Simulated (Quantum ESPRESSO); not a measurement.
```
K2NaBrO
1.0
    5.36867     0.00000     0.00000
    0.00000     5.36867     0.00000
    0.00000     0.00000     4.52448
Na K Br O
1 2 1 1
Direct
  0.00000   0.00000   0.50000
  0.50000   0.00000   0.00000
  0.00000   0.50000   0.00000
  0.50000   0.50000   0.50000
  0.00000   0.00000   0.00000
```
The cell was made here from a computed Materials Project entry: one of 3 K replaced by Na, cell and atoms relaxed (PBE without dispersion, pw.x of a modified build of Quantum ESPRESSO, symmetry kept). The parent is K3BrO in Pm-3m; whether this form has been observed was not checked. The swapped cell is a model, not a known phase. Stability against distortions was not tested.

A lattice sum over point charges, one formal value an element (K +1, Br -1, O -2, Na +1), with no Sternheimer factor, costs far less than a self-consistent run. Taken along the main axis of each site's self-consistent tensor, it gives:

```tsv
site	V along that axis, point charges (a.u.)
Na (atom 1)	-0.083
K (atoms 2, 3)	-0.035
Br (atom 4)	-0.001
O (atom 5)	0.020
```

Task: How do the values of the PAW reconstruction of the field gradient on a scalar-relativistic PBE ground state (Quantum ESPRESSO, JTH datasets) compare?

Result: 
| site | Vzz, PAW (a.u.) | PAW over point charges |
|---|---|---|
| Na | -0.522 | 6.2 |
| K | -0.693 | 20 |
| Br | -0.286 | – |
| O | 0.292 | 15 |
  Cores are frozen. Against all-electron runs on small test molecules, this scheme's |Vzz| missed by +10 % on K, −5 % on Br, −2 to +6 % on O. Na had no test against all-electron runs.
